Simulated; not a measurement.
Calculation: frozen-core CCSD(T)/cc-pVTZ // r2SCAN-D4/def2-TZVP. The restricted HF reference is unstable towards unrestricted orbitals.

Input for the program:
```yaml
crystal:
  periodic: [false, false, false]
  atoms:
    - { symbol: C, position_ang: [0.791669, -0.046174, -0.034374] }
    - { symbol: C, position_ang: [-0.530235, 0.030925, 0.023019] }
    - { symbol: Cl, position_ang: [-1.395672, 1.497421, -0.24757] }
    - { symbol: Cl, position_ang: [-1.533361, -1.326587, 0.374745] }
    - { symbol: H, position_ang: [1.378243, 0.833749, -0.258784] }
    - { symbol: H, position_ang: [1.289355, -0.989336, 0.142963] }
basis:
  gaussian: { orbitals: cc-pVTZ }
correlation:
  method: ccsd_t
```

Output:

```
Functional definition: HF
914 factors; integrals over basis functions are off by at most 8.1e-4 eV
mean field evaluation 1: about -27097.9204 eV, gradient 2.9e1 eV
mean field evaluation 2: about -27098.1982 eV, gradient 2.9e1 eV
mean field evaluation 4: about -27100.5576 eV, gradient 3.4e0 eV
mean field evaluation 8: about -27100.6319 eV, gradient 5.1e-1 eV
mean field evaluation 16: about -27097.9205 eV, gradient 2.9e1 eV
mean field -27100.63347377 eV, -995.9299106918 hartree, gradient 1.7e-6 eV, S^2 0.000000; 0 other end points of the search recorded, 0 dependent functions left out; unrestricted orbitals would lower it
12 core orbitals not correlated
reference -27100.63347377 eV, -995.9299106918 hartree; 12, 12 occupied and 132, 132 virtual orbitals, 914 factors
second order -19.04141651 eV of doubles, -0.00000000 eV of singles
cycle   1  -19.52156748 eV  change   -4.8e-1 eV  update   9.3e-2
cycle   2  -19.99942122 eV  change   -4.8e-1 eV  update   2.9e-2
cycle   3  -20.10088659 eV  change   -1.0e-1 eV  update   1.3e-2
cycle   4  -20.09439373 eV  change    6.5e-3 eV  update   3.4e-3
cycle   5  -20.09529495 eV  change   -9.0e-4 eV  update   1.4e-3
cycle   6  -20.09532409 eV  change   -2.9e-5 eV  update   3.0e-4
cycle   7  -20.09530411 eV  change    2.0e-5 eV  update   1.4e-4
cycle   8  -20.09529633 eV  change    7.8e-6 eV  update   4.5e-5
cycle   9  -20.09529375 eV  change    2.6e-6 eV  update   2.0e-5
perturbative correction -0.95421684 eV, -0.0350668221 hartree
Total energy: -27121.68298436 eV, -996.7034659380 hartree
```

Cost: roughly 14 core-seconds.
